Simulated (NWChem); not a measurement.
```tsv
	SMILES	formula	geometry optimised at
A	C(#C)/C=C/[SiH3]	C4H6Si	B3LYP/6-31G* (spherical d)
B	F[SiH2]/C=C(/F)Cl	C2H3ClF2Si	B3LYP/6-31G* (spherical d)
C	F[C@H](C)[SiH2]F	C2H6F2Si	PBE0/def2-SVP
D	O1[SiH](OC1)[SiH3]	CH6O2Si2	B3LYP/6-31G* (spherical d)
```

Task: Rank by solvation free energy in water, lowest first, as NWChem gives it at PBE0/def2-SVP with SMD on gas-phase geometries. Flexible species stand in one conformer each, which need not be the lowest.

Result: D (-3.0 kcal/mol), C (-0.4 kcal/mol), A (1.5 kcal/mol), B (2.2 kcal/mol)
